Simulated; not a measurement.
# The gap of SnSe2/SnSSe (van der Waals superlattice) (P3m1): a ladder of methods and an error budget

The study climbs from cheap functionals to G0W0 on SnSe2/SnSSe (van der Waals superlattice) (P3m1) and then asks what each convergence step is worth.

Calculated with an electronic-structure code; density functionals, hybrids, G0W0, plane waves, PAW.

The structure was built from a prototype and need not be the compound's stable phase.

## (1) Starting point

The structure is trigonal, space group P3m1 (No. 156). Conventional cell: a = 3.828 Å, b = 3.828 Å, c = 12.410 Å, α = 90.00°, β = 90.00°, γ = 120.00°. Sn has 6 Se at 2.72 Å nearest. Nearest to Se lie 3 Sn at 2.72 Å. Se has 3 Sn at 2.72 Å nearest. Nearest to Sn lie 3 Se at 2.67 Å and 3 S at 2.67 Å. Nearest to S lie 3 Sn at 2.67 Å. Nearest to Se lie 3 Sn at 2.67 Å. It derives from S1Se1Sn1. Farther neighbours and most contacts between anions are not listed.

The start is a generated structure, not a measured one.

## (2) Relaxing the structure

Gaps follow bond lengths, so the structure is brought to rest first.

This step: DFT, PBEsol-D3(BJ), plane waves, PAW; PAW set soft_1.

Input file input.yaml:

```yaml
crystal:
  lattice:
    - [3.8275, 0.0, 0.0]
    - [-1.91375, 3.314712233, 0.0]
    - [0.0, 0.0, 12.4099999971]
  atoms:
    - { symbol: Sn, position: [0.0, 0.0, 0.2542304594] }
    - { symbol: Se, position: [0.3333333333, 0.6666666667, 0.3815471393] }
    - { symbol: Se, position: [0.6666666667, 0.3333333333, 0.1269137792] }
    - { symbol: Sn, position: [0.6666666667, 0.3333333333, 0.7522159548] }
    - { symbol: S, position: [0.0, 0.0, 0.8730862208] }
    - { symbol: Se, position: [0.3333333333, 0.6666666667, 0.6313456891] }
kpoints:
  mp_grid: { grid: [6, 6, 2] }
hamiltonian:
  xc: pbesol
  dispersion: d3bj
  pseudopotentials: { kind: paw, paw: { folder: soft_1 }, xc_functional: pbe }
scf:
  occupations: { method: fermi_dirac, width: 0.02 }
relax:
  f_tol: 0.01
  max_steps: 100
  cell: {}
```

The run is started by

```bash
dft run input.yaml --threads 2 --pin off --max-ram 92160MiB --backend cuda --events-out ev --progress --plain --runs-dir out --devices 1 --max-vram 13GiB
```

Numbers of over 12 decimals in the logs are rounded to 6 here.

The program printed:

```text
GPUs: using 1 of 1 available (devices: 1).
Engine: dft, x86_64-unknown-linux-gnu
Pseudopotentials: kind: paw
Pseudopotential: Sn, paw, valence charge 14, recommended cutoff 420 eV (normal), soft_1/Sn.paw
Pseudopotential: Se, paw, valence charge 16, recommended cutoff 420 eV (normal), soft_1/Se.paw
Pseudopotential: S, paw, valence charge 6, recommended cutoff 420 eV (normal), soft_1/S.paw
Functional definition: PBEsol
  exchange = pbesol_x
  correlation = pbesol_c
device memory: the entry about to start is reckoned to put 1.8 GiB on a device that reports 62.7 GiB free (of which the cap on the GPU budget leaves the run 13.0 GiB)
GPU FFT provider: cuFFT
GPU libraries: cuBLAS 13.8.2, cuFFT 12.4.0, cuSOLVER 12.3.4
Crystal: 6 atoms, lattice volume = 157.446 Å³
Basis set: ecut = 420 eV, 3077 PW (Γ), exchange–correlation on 54×54×180 points (8 copies of the dense FFT grid, shifted against one another)
Bands: 50, of which v1, the nominal top of the filled ones, is band 41 counted from 1 (40 counted from 0)
Symmetry: 6 space group operations
Space group: P3m1 (ITA 156), of the structure as read, at distance tolerance 5.4e-5 Å
k-points: 14 of 72 (time reversal used)
Non-local potential: Sn, projectors of the file, l = 0: 2, l = 1: 2, l = 2: 2, l = 3: 1
Non-local potential: Se, projectors of the file, l = 0: 2, l = 1: 2, l = 2: 3, l = 3: 1
Non-local potential: S, projectors of the file, l = 0: 2, l = 1: 2, l = 2: 1
PAW form: soft (Blöchl's): semilocal exchange-correlation on the pseudo side does not see the compensation charge
PAW frozen core: Sn, regenerated for the run's functional, and the local potential with it (the file was generated under x = pbe(κ = 0.804, μ = 0.219515), c = pbe(β = 0.066725))
PAW frozen core: Se, regenerated for the run's functional, and the local potential with it (the file was generated under x = pbe(κ = 0.804, μ = 0.219515), c = pbe(β = 0.066725))
PAW frozen core: S, regenerated for the run's functional, and the local potential with it (the file was generated under x = pbe(κ = 0.804, μ = 0.219515), c = pbe(β = 0.066725))
PAW one-centre angular grid: Sn, 590 points (default); XC on 64 Gauss nodes
PAW one-centre angular grid: Se, 590 points (default); XC on 64 Gauss nodes
PAW one-centre angular grid: S, 110 points (default); XC on 64 Gauss nodes
Initial density: superposition of atomic densities (chi_scale 0.1, normalization cell, long waves kept (reshape's long-wave potential 0.22 eV rms))
Initial wavefunctions: pseudopotential atomic-orbital guess
GPU buffer pool allocated for 65610 grid points (all kernels)
GPU transforms: local potential and band sums: pruned to the plane-wave sphere, on 25×25×90
Functional: x = pbesol(κ = 0.804, μ = 0.123457), c = pbesol(β = 0.046)
[...]
SCF converged after 7 iterations
Free energy (F): -29061.098218 eV
Harris-Foulkes:  -29061.098218 eV  (|F-HF|=1.46e-11)
Internal energy: -29061.098157 eV  (E = F + TS)
E sigma→0 (E₀):  -29061.098187 eV
Entropy (-TS):   -0.000061 eV (-0.010 meV/atom)
Fermi energy:    7.838885 eV
--- Per-component energies (eV) ---
  E_band       = -1373.752291
  E_kinetic    = 777.710464
  E_local      = -11541.618752  (includes V_loc(G=0)·N_el)
  E_nonlocal   = -729.205588
  E_hartree    = 5932.298704
  E_xc         = -590.878403
  E_vxc        = -514.368076  (∫ρ·V_xc dr)
  E_paw        = -15447.357536  (= ΣΔE_a)
  E_vpaw       = -1230.867256  (= ΣTr[D̂ρ^β])
  E_aug_tail   = -0.000566  (compensation charges beyond the density's cutoff)
  E_ewald      = -7463.795815
  E_disp       = -1.907647  (pairwise vdW)
  E_core_change = 3.656984  (= ΣΔE_core)
  E_smearing   = -0.000061  (= −TS)
  E_closure    = -0.000000  (closes the sum)
  Σ components = -29061.098218   (vs F -29061.098218, Δ=0.00e0)
--- Forces (eV/Å), atoms counted from 1 ---
  atom   1  Sn    -0.00000000    -0.00000000    -0.00022827
  atom   2  Se    -0.00000000    -0.00000000    -0.00156490
  atom   3  Se     0.00000000     0.00000000     0.00194570
  atom   4  Sn     0.00000000     0.00000000    -0.00014663
  atom   5  S     -0.00000000    -0.00000000    -0.00104528
  atom   6  Se     0.00000000     0.00000000     0.00103935
  max |Σ_I F_I| component: 2.00e-8 eV/Å
--- Stress (GPa, compression-positive) ---
        0.000543      -0.000000      -0.000000
        0.000000       0.000543       0.000000
       -0.000000       0.000000      -0.014347
  P = ⅓ Tr σ = -0.0044 GPa (-0.044 kbar)
--- Band table (eV; the first three rows and the last of 14) ---
  k-point 0: bands = [... 37 lower, 7.3418, 7.3418, 7.6486, 7.6486, 8.6977, 10.2572, 10.5557, 10.8942, ... 5 higher]
  k-point 1: bands = [... 37 lower, 7.3045, 7.3045, 7.6560, 7.6560, 9.4337, 9.8933, 10.5386, 10.9426, ... 5 higher]
  k-point 2: bands = [... 37 lower, 6.5323, 7.1998, 7.4194, 7.6978, 9.6486, 10.1469, 11.2892, 11.8958, ... 5 higher]
  k-point 13: bands = [... 37 lower, 6.2094, 6.2345, 6.5365, 6.7396, 9.3472, 9.3987, 12.6415, 12.7158, ... 5 higher]
--- Relaxed structure (7 steps of the walk, 7 accepted, 1 SCFs on fresh bases) ---
  F+E_penalty+E_count = -29061.09821765 eV   max|allowed force component| = 1.946e-3 eV/Å   (the final SCF, on the basis selected at the relaxed cell)
  cell:  # Å, volume = 149.7479 Å³
    - [3.730030, 0, -1.527526072562002e-17]
    - [-1.865015, 3.230301, 4.692885838761202e-18]
    - [-4.9527363960866243e-17, -1.10248724372415e-17, 12.428120]
  atoms:
    - { symbol: Sn, position: [-9.095150479984919e-18, -2.294378742778231e-18, 0.237671] }
    - { symbol: Se, position: [0.333333, 0.666667, 0.366984] }
    - { symbol: Se, position: [0.666667, 0.333333, 0.108922] }
    - { symbol: Sn, position: [0.666667, 0.333333, 0.772605] }
    - { symbol: S, position: [8.816773531633782e-18, 2.224154269397407e-18, 0.889139] }
    - { symbol: Se, position: [0.333333, 0.666667, 0.644018] }
```

Wall time 11 s (1 × NVIDIA H100 80GB HBM3 (shared by 6 runs) with 2 threads of AMD EPYC 7R13 (Zen 3), shared host); peak memory 1 GiB; 12 s of CPU time.

Step by step:

| step | energy less that of the first step (eV) | largest force component (eV/Å) | pressure (GPa) | volume (Å³) |
| --- | --- | --- | --- | --- |
| 1 | 0.0000 | 1.3059 | -1.99 | 157.45 |
| 2 | -0.1525 | 1.3557 | 0.07 | 151.00 |
| 3 | -0.2323 | 0.3880 | -0.47 | 148.89 |
| 4 | -0.2417 | 0.0509 | -0.38 | 151.41 |
| 5 | -0.2442 | 0.0205 | -0.11 | 149.97 |
| 6 | -0.2444 | 0.0107 | 0.04 | 149.66 |
| 7 | -0.2444 | 0.0020 | 0.00 | 149.75 |
| 8* | -0.2438 | 0.0019 | 0.00 | 149.75 |

Relaxation steps marked * repeat the geometry before them on a plane-wave basis chosen anew for their cell, so energy and pressure can jump there.

Forces are held to the 6 operations that the run works with; a distortion that breaks them can't arise in this run.

| conventional cell, symmetrised | before | after | change |
| --- | --- | --- | --- |
| a (Å) | 3.828 | 3.730 | -2.5 % |
| b (Å) | 3.828 | 3.730 | -2.5 % |
| c (Å) | 12.410 | 12.428 | +0.1 % |
| volume (Å³/atom) | 26.24 | 24.96 | -4.9 % |

The atoms that moved most (Å, as changes of fractional coordinates times the final cell):

| atom | dx | dy | dz | length |
| --- | --- | --- | --- | --- |
| Sn4 | 0.000 | 0.000 | 0.253 | 0.253 |
| Se3 | 0.000 | 0.000 | -0.224 | 0.224 |
| Sn1 | 0.000 | 0.000 | -0.206 | 0.206 |
| S5 | 0.000 | 0.000 | 0.200 | 0.200 |
| Se2 | 0.000 | 0.000 | -0.181 | 0.181 |
| Se6 | 0.000 | 0.000 | 0.157 | 0.157 |

Final coordinates:

```xyz
6
Lattice="3.7300 0.0000 0.0000 -1.8650 3.2303 0.0000 0.0000 0.0000 12.4281" Properties=species:S:1:pos:R:3 pbc="T T T"
Sn    0.0000    0.0000    2.9538
Se    0.0000    2.1535    4.5609
Se    1.8650    1.0768    1.3537
Sn    1.8650    1.0768    9.6020
S     0.0000    0.0000   11.0503
Se    0.0000    2.1535    8.0039
```

## (3) PBEsol bands

Levels along a band path, at the cheap level, show where the edges lie and whether the meshes to come will hold them.

This step: DFT, PBEsol, plane waves, PAW; PAW set soft_1.

Input file input.yaml:

```yaml
crystal:
  lattice:
    - [3.7300299615, 0.0, 0.0]
    - [-1.8650149808, 3.2303007035, 0.0]
    - [0.0, 0.0, 12.4281198983]
  atoms:
    - { symbol: Sn, position: [0.0, 0.0, 0.2376708463] }
    - { symbol: Se, position: [0.3333333333, 0.6666666667, 0.3669835274] }
    - { symbol: Se, position: [0.6666666667, 0.3333333333, 0.1089220232] }
    - { symbol: Sn, position: [0.6666666667, 0.3333333333, 0.7726054625] }
    - { symbol: S, position: [0.0, 0.0, 0.8891389907] }
    - { symbol: Se, position: [0.3333333333, 0.6666666667, 0.6440183924] }
kpoints:
  mp_grid: { grid: [12, 12, 2] }
  band_path:
    path:
      - [[0.0, 0.0, 0.0], [0.5, 0.0, 0.0], [0.33333333, 0.33333333, 0.0], [0.0, 0.0, 0.0], [0.0, 0.0, 0.5], [0.5, 0.0, 0.5], [0.33333333, 0.33333333, 0.5], [0.0, 0.0, 0.5]]
      - [[0.5, 0.0, 0.5], [0.5, 0.0, 0.0]]
      - [[0.33333333, 0.33333333, 0.5], [0.33333333, 0.33333333, 0.0]]
    npoints: 10
hamiltonian:
  xc: pbesol
  pseudopotentials: { kind: paw, paw: { folder: soft_1 }, xc_functional: pbe }
scf:
  occupations: { method: fermi_dirac, width: 0.02 }
  n_extra_bands: 6
output:
  eigenvalues: true
  forces: true
  stress: true
  write_density: true
  write_potential: true
  elf: true
  volumetric_format: npy
```

The program printed:

```text
[...]
GPUs: using 1 of 1 available (devices: 1).
[...]
GPU FFT provider: cuFFT
GPU libraries: cuBLAS 13.8.2, cuFFT 12.4.0, cuSOLVER 12.3.4
Crystal: 6 atoms, lattice volume = 149.748 Å³
Basis set: ecut = 420 eV, 2945 PW (Γ), exchange–correlation on 50×50×180 points (8 copies of the dense FFT grid, shifted against one another)
Bands: 47, of which v1, the nominal top of the filled ones, is band 41 counted from 1 (40 counted from 0)
Symmetry: 6 space group operations
[...]
k-points: 38 of 288 (time reversal used)
[...]
GPU buffer pool allocated for 56250 grid points (all kernels)
[...]
SCF iter   1: F=—  HF=-29060.241500 eV  |F-HF|=—  |Δ(HF+E_count)|=         —  Δρ=3.40e-2  dr2=4.98e0  ethr=3.10e-3  ⟨swp⟩=8.1  Hψ=7209  notcnv=0
[...]
SCF iter  11: F=-29059.215663 eV  HF=-29059.215663 eV  |F-HF|=6.04e-9  |Δ(HF+E_count)|=   1.64e-7  Δρ=2.10e-6  dr2=1.34e-8  ethr=1.22e-10  ⟨swp⟩=17.9  Hψ=16238  notcnv=0
SCF 1 converged in 11 iterations: F = -29059.215663 eV  dr2 = 1.34e-8
[...]
NSCF: frozen V_eff on 93 k-points
SCF converged after 11 iterations
Free energy (F): -29059.215663 eV
[...]
Internal energy: -29059.215639 eV  (E = F + TS)
E sigma→0 (E₀):  -29059.215651 eV
Entropy (-TS):   -0.000025 eV (-0.004 meV/atom)
Fermi energy:    7.847098 eV
[...]
--- Forces (eV/Å), atoms counted from 1 ---
  atom   1  Sn     0.00000000     0.00000000     0.01773840
  atom   2  Se     0.00000000     0.00000000    -0.00635064
  atom   3  Se    -0.00000000    -0.00000000     0.01454020
  atom   4  Sn    -0.00000000    -0.00000000    -0.01137818
  atom   5  S      0.00000000     0.00000000    -0.01841893
  atom   6  Se    -0.00000000    -0.00000000     0.00387049
  max |Σ_I F_I| component: 1.35e-6 eV/Å
--- Stress (GPa, compression-positive) ---
        1.964645       0.000000       0.000000
        0.000000       1.964645       0.000000
        0.000000       0.000000       2.221388
  P = ⅓ Tr σ = 2.0502 GPa (20.502 kbar)
--- Band table (eV; the first three rows and the last of 38) ---
  k-point 0: bands = [... 37 lower, 7.3375, 7.3375, 7.6428, 7.6428, 8.6963, 10.2554, 10.5551, 10.8916, ... 2 higher]
  k-point 1: bands = [... 37 lower, 7.3003, 7.3003, 7.6503, 7.6503, 9.4328, 9.8905, 10.5379, 10.9403, ... 2 higher]
  k-point 2: bands = [... 37 lower, 7.1558, 7.2848, 7.4519, 7.7044, 9.2213, 10.3693, 10.9944, 11.3616, ... 2 higher]
  k-point 37: bands = [... 37 lower, 6.2067, 6.2326, 6.5319, 6.7363, 9.3458, 9.3950, 12.6394, 12.7134, ... 2 higher]
```

It took 8.1 s on 1 × NVIDIA H100 80GB HBM3 (shared by 6 runs) with 2 threads; peak memory 1 GiB.

In the SCF lines HF is the Harris–Foulkes energy and dr2 the Hartree energy of the density residual, in eV; the loop may stop once dr2 is under the threshold and the program's other checks hold. Hψ counts applications of the Hamiltonian.

This step gave:

```
pressure             : 2.050 GPa
filled bands         : 41
gap                  : 0.2456 eV
valence top at       : k = (0.100, 0.000, 0.000)
conduction bottom at : k = (0.500, 0.000, 0.400)
least direct gap     : 0.6581 eV
```

The gap is indirect, with the least direct gap 0.41 eV higher.

Electronic bands along the path, in eV, zero at the top of the highest nominally filled band:

| point | band 38 | band 39 | band 40 | band 41 | band 42 | band 43 | band 44 | band 45 |
| --- | --- | --- | --- | --- | --- | --- | --- | --- |
| Γ | -0.37 | -0.37 | -0.07 | -0.07 | 0.98 | 2.54 | 2.84 | 3.18 |
| halfway | -1.65 | -0.66 | -0.39 | -0.12 | 1.58 | 1.84 | 3.82 | 4.43 |
| M | -1.21 | -0.95 | -0.94 | -0.38 | 0.37 | 0.82 | 3.77 | 4.02 |
| halfway | -1.77 | -1.59 | -0.86 | -0.62 | 1.23 | 1.67 | 4.33 | 4.59 |
| K | -1.92 | -1.57 | -1.27 | -0.55 | 1.78 | 1.83 | 4.19 | 4.80 |
| halfway | -1.65 | -1.20 | -0.95 | -0.13 | 1.94 | 2.26 | 4.31 | 4.65 |
| Γ | -0.37 | -0.37 | -0.07 | -0.07 | 0.98 | 2.54 | 2.84 | 3.18 |
| halfway | -0.39 | -0.39 | -0.07 | -0.07 | 1.34 | 2.41 | 2.83 | 3.21 |
| A | -0.41 | -0.41 | -0.06 | -0.06 | 1.72 | 2.18 | 2.83 | 3.23 |
| halfway | -1.28 | -0.62 | -0.60 | -0.17 | 1.46 | 1.95 | 3.73 | 4.45 |
| L | -1.86 | -0.87 | -0.45 | -0.41 | 0.25 | 1.00 | 3.47 | 3.95 |
| halfway | -1.64 | -1.42 | -1.14 | -0.52 | 1.03 | 1.79 | 4.45 | 4.97 |
| H | -1.51 | -1.48 | -1.18 | -0.98 | 1.63 | 1.68 | 4.93 | 5.00 |
| halfway | -1.40 | -1.26 | -0.77 | -0.41 | 1.79 | 2.36 | 4.45 | 4.59 |
| A | -0.41 | -0.41 | -0.06 | -0.06 | 1.72 | 2.18 | 2.83 | 3.23 |
| jump to L | -1.86 | -0.87 | -0.45 | -0.41 | 0.25 | 1.00 | 3.47 | 3.95 |
| halfway | -1.63 | -0.91 | -0.57 | -0.41 | 0.27 | 0.93 | 3.59 | 4.02 |
| M | -1.21 | -0.95 | -0.94 | -0.38 | 0.37 | 0.82 | 3.77 | 4.02 |
| jump to H | -1.51 | -1.48 | -1.18 | -0.98 | 1.63 | 1.68 | 4.93 | 5.00 |
| halfway | -1.75 | -1.52 | -1.23 | -0.73 | 1.71 | 1.76 | 4.45 | 4.90 |
| K | -1.92 | -1.57 | -1.27 | -0.55 | 1.78 | 1.83 | 4.19 | 4.80 |

ELF in the ca plane at fractional y = 0.000, with atoms of Sn and S within 0.2 Å of it. It is the smooth field of the valence electrons, not physical close to the nuclei.

Ten even steps from '0' (0.00) to '9' (0.90), each cell a mean:
```
30002220002221000000000000137831699
10123322122332110000112211136888997
01455533223555531001455543224688862
14677653224677763003677764322344320
26787752124678874004788875322211000
15777653224677773003788874322222100
03566643224566652002566654223567641
10234432223444320000233322125899985
20012221002221000000000000137865898
40001220001221000000000000147710599
```
Columns run along c (12.4 Å), rows up along a (3.7 Å). Atoms in or near the plane, at fractional coordinates: Sn at (0.24, 0.00), S at (0.89, 0.00).

Electrostatic potential energy in the ca plane at fractional y = 0.000, with atoms of Sn and S within 0.2 Å of it. With pseudopotentials it is smooth inside the atoms' cores, unlike the true potential.

Values in eV, 6 rows by 16 columns, each cell a mean:
```
 13  11  -1  -9 -12   3  12  13  13  13  12  11   9 -10 -23   0
 12  10   7  -4  -2   8  10  13  13  11   9   8   7   6   3  11
 12   7   7   9   9   7   7  12  13  10   5   5   0   6  11  13
 12   8   8   8   8   7   8  12  13  10   6   6   2   7  10  12
 12  11   6 -12 -10   7  11  13  13  12  11  10   8   2  -6   8
 13  11  -3  -2  -7   1  12  13  13  13  12  11  10 -13 -23  -3
```
Columns run along c (12.4 Å; values clipped at the 3rd and 97th percentile), rows up along a (3.7 Å). Atoms in or near the plane, at fractional coordinates: Sn at (0.24, 0.00), S at (0.89, 0.00).

## (4) PBEsol+SOC

Spin-orbit coupling can split or shift the edges; a non-collinear run measures by how much.

This step: DFT, PBEsol with spin-orbit coupling, plane waves, PAW; PAW set soft_1.

input.yaml, the sections that differ from step 3:

```yaml
kpoints:
  mp_grid: { grid: [12, 12, 2] }
  band_path:
    path:
      - [0.0, 0.0, 0.0]
      - [0.5, 0.0, 0.0]
      - [0.33333333, 0.33333333, 0.0]
      - [0.0, 0.0, 0.5]
      - [0.5, 0.0, 0.5]
      - [0.33333333, 0.33333333, 0.5]
      - [0.1, 0.0, 0.0]
      - [0.5, 0.0, 0.4]
    npoints: 1
hamiltonian:
  xc: pbesol
  pseudopotentials: { kind: paw_fr, paw: { folder: soft_1 }, xc_functional: pbe }
scf:
  occupations: { method: fermi_dirac, width: 0.02 }
  n_extra_bands: 12
magnetization:
  noncollinear: true
  spin_orbit: true
# crystal, output: as in step 3
```

The program printed:

```text
[...]
GPUs: using 1 of 1 available (devices: 1).
[...]
non-collinear run that drives no moment, with spin-orbit: no starting moment large enough to seed its density (crystal.atoms[].spin), no starting occupations that ask for one, no magnetisation constraint and no magnetic field, so the semilocal B_xc is pinned to zero
[...]
k-point 0: bands = [... 78 lower, 7.4872, 7.4872, 7.7786, 7.7786, 8.7077, 8.7077, 10.2605, 10.2605, ... 8 higher]
  k-point 1: bands = [... 78 lower, 7.5001, 7.5001, 7.7843, 7.7843, 9.4424, 9.4424, 9.8969, 9.8969, ... 8 higher]
  k-point 2: bands = [... 78 lower, 7.4587, 7.5079, 7.7238, 7.7271, 9.2082, 9.2504, 10.3621, 10.3713, ... 8 higher]
  k-point 37: bands = [... 78 lower, 6.4908, 6.5653, 6.7151, 6.7511, 9.3184, 9.3746, 9.3902, 9.4012, ... 8 higher]
[key lines of the parts left out:]
SCF converged after 11 iterations
Magnetization: |M| = 0.0000 μB,  M = (+0.0000, +0.0000, +0.0000) μB
Free energy (F): -29063.876544 eV
Fermi energy:    7.876113 eV
P = ⅓ Tr σ = 2.0642 GPa (20.642 kbar)
```

Wall time 13 s (1 × NVIDIA H100 80GB HBM3 (shared by 6 runs) with 2 threads); peak memory 1.4 GiB; 17 s of CPU time.

This step gave:

```yaml
pressure: 2.064 GPa
gap: 0.1858 eV
valence_top_at: A
conduction_bottom_at: k = (0.500, 0.000, 0.400)
least_direct_gap: 0.5916 eV
```

The gap stands −0.06 eV against PBEsol, and the valence top moves to (0.000, 0.000, 0.500).

(Part 1 of 2 ends here.)

[Paths, hosts, dates, memory and timing lines, banners, echoed tables and standing remarks are left out of the program output.]

[Logs are printed without paths, hosts, clocks, repeated set-up lines and the standing remarks that a program may print on its own settings, such as how far it seeks lower states.]

[Runs of the session that timed out or met a known fault of the program may be left out.]

[Cells called generated may have been cut or substituted from an entry of the Crystallography Open Database or the Materials Project.]

[Hosts, paths, dates, database ids (printed as entryN), source tags and the programs' standing remarks are cut or masked in the printed files.]
